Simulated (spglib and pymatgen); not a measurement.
## LiPrSn: a form to analyse

This cell was written in a non-standard basis with a shifted origin.

```cif
data_Li8Pr8Sn8
_chemical_formula_sum 'Li8 Pr8 Sn8'
_space_group_name_H-M_alt 'P 1'
_space_group_IT_number 1
_cell_length_a 9.59760
_cell_length_b 9.59760
_cell_length_c 18.34739
_cell_angle_alpha 90.000
_cell_angle_beta 141.689
_cell_angle_gamma 60.000
loop_
_space_group_symop_operation_xyz
  'x, y, z'
loop_
_atom_site_label
_atom_site_type_symbol
_atom_site_fract_x
_atom_site_fract_y
_atom_site_fract_z
_atom_site_occupancy
Li1 Li 0.27363 0.39195 0.99130 1
Li2 Li 0.18509 0.18672 0.36353 1
Li3 Li 0.94029 0.55861 0.49130 1
Li4 Li 0.51775 0.52039 0.86353 1
Li5 Li 0.51775 0.01938 0.86353 1
Li6 Li 0.01876 0.01938 0.86353 1
Li7 Li 0.18509 0.68571 0.36353 1
Li8 Li 0.68408 0.18672 0.36353 1
Pr1 Pr 0.42358 0.58627 0.15604 1
Pr2 Pr 0.44931 0.57341 0.65604 1
Pr3 Pr 0.92234 0.06759 0.64899 1
Pr4 Pr 0.91071 0.57341 0.65604 1
Pr5 Pr 0.42358 0.04768 0.15604 1
Pr6 Pr 0.96217 0.04768 0.15604 1
Pr7 Pr 0.44931 0.03481 0.65604 1
Pr8 Pr 0.92234 0.56759 0.14899 1
Sn1 Sn 0.63705 0.95969 0.42283 1
Sn2 Sn 0.63705 0.46078 0.42283 1
Sn3 Sn 0.05367 0.00193 0.38132 1
Sn4 Sn 0.30299 0.62672 0.92283 1
Sn5 Sn 0.72033 0.16859 0.88132 1
Sn6 Sn 0.80408 0.62672 0.92283 1
Sn7 Sn 0.30299 0.12781 0.92283 1
Sn8 Sn 0.13596 0.46078 0.42283 1
```

Question: Reduce this cell to its standard setting and name the space group.

Answer: Hexagonal, point group 6mm, Pearson symbol hP24; the primitive cell holds 24 atoms. Sites, in one of the equivalent choices of origin:

Space group P6₃mc (No. 186); a = b = 9.5976 Å, c = 7.7643 Å, α = β = 90.00°, γ = 120.00°

| atom | site | symmetry | x | y | z |
|---|---|---|---|---|---|
| Li | 6c | .m. | 0.1663 | 0.3327 | 0.2119 |
| Li | 2b | 3m. | 0.6667 | 0.3333 | 0.3397 |
| Pr | 6c | .m. | 0.5129 | 0.0257 | 0.0044 |
| Pr | 2a | 3m. | 0.0000 | 0.0000 | 0.4973 |
| Sn | 6c | .m. | 0.3341 | 0.1670 | 0.2712 |
| Sn | 2b | 3m. | 0.3333 | 0.6667 | 0.2297 |

Structure: Materials Project mp-1191159, relaxed with DFT. Analysis: spglib and pymatgen, 0.01 Å.
